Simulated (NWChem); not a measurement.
```
         SMILES   formula  geometry optimised at
-  ------------  --------  ---------------------
A    N#Cc1ccoc1    C5H3NO          PBE0/def2-SVP
B  F[SiH](F)C=C  C2H4F2Si          PBE0/def2-SVP
C      [F][BeH]      BeHF    PBE-D3(BJ)/def2-SVP
D   [F][BiH][F]     BiHF2          PBE0/def2-SVP
```

### Question
Rank by lowest singlet excitation energy, lowest first, as NWChem gives it at PBE/def2-SVP, TDA; def2 core potentials past Kr. Flexible species stand in one conformer each, which need not be the lowest.

### Answer
D (4.90 eV), A (5.62 eV), B (6.09 eV), C (8.03 eV)
